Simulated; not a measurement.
Related cells compared by their band gap.

Cell A: a slab of HfO2 (P4₂/nmc) cut along (101), 18 atoms, rectangular cell of 6.38 × 3.60 Å (23.0 Å²), symmetry P2₁/m within 0.02 Å, 7.6 Å thick under 16 Å of vacuum, in-plane vectors held at the crystal's; planes from bottom to top: (O2 | Hf2 | O2) × 3; all atoms within 0.5 Å of the crystal's sites, in a cell too small to show a reconstruction; spin state with PBE: run without spin, k-point mesh 4×6×1.
```xyz
18
Lattice="6.3806 0.0000 0.0000 0.0000 3.6048 0.0000 0.0000 0.0000 23.7499" Properties=species:S:1:pos:R:3 pbc="T T T"
O      3.1756     1.8024     8.0925
O      5.9553     0.0000     8.2662
Hf     5.0709     1.8024     8.8922
Hf     2.0323     0.0000     9.0441
O      5.2933     1.8024    10.9942
O      1.0799     1.8024     9.5573
O      3.8655     0.0000     9.8827
O      1.7109     0.0000    11.2331
Hf     0.8009     1.8024    11.7912
Hf     4.1016     0.0000    11.9588
O      1.0370     1.8024    13.8672
O      3.1915     1.8024    12.5168
O      5.9897     0.0000    12.7558
O      3.8226     0.0000    14.1927
Hf     2.8702     1.8024    14.7058
Hf     6.2121     0.0000    14.8577
O      5.3278     1.8024    15.4837
O      1.7269     0.0000    15.6574
```

Cell B: HfO2 (P4₂/nmc), 6 atoms in the cell, the relaxed perfect crystal repeated, atoms not moved again, k-point mesh 4×6×7 on the run's own vectors.

Plane-wave PAW calculations with the program, its PAW set soft_1, cutoff 420 eV, 500 eV for r2SCAN. The structures are at rest with PBE, within the held lattices; other levels are single points on them. Neutral cells; Fermi-Dirac smearing of at most 0.05 eV in the solids, energies taken to zero width. The lattices are those relaxed with PBE, so at other levels the solids can be strained, which adds to the spread. Larger cells are relaxed on a coarser mesh till forces fall under 0.03 eV/Å, which some starts already meet. The structures are the rest points that the relaxations reached, not proven lowest. The runs are scalar-relativistic, without spin-orbit coupling. No correction for cell size. A dispersion term ran beside these levels; it doesn't touch the electrons. Gaps are highest filled to lowest empty Kohn-Sham level on the run's k-point mesh, states of defects and surfaces included; edges off the mesh make the true gap smaller, and under 0.08 eV counts as none; a gap is called direct where the least direct separation is within 0.02 eV of it.

Task: Predict the band gap (eV) of each cell with r2SCAN.

Result: 
| cell | r2SCAN |
|---|---|
| A | 4.78 |
| B | 5.20 |

With r2SCAN the value of B exceeds that of A by 0.42 eV.

Task: And at the other levels?

Result: 
```
system   PBE
------  ----
A       4.28
B       4.67
```

With PBE the value of B exceeds that of A by 0.39 eV.
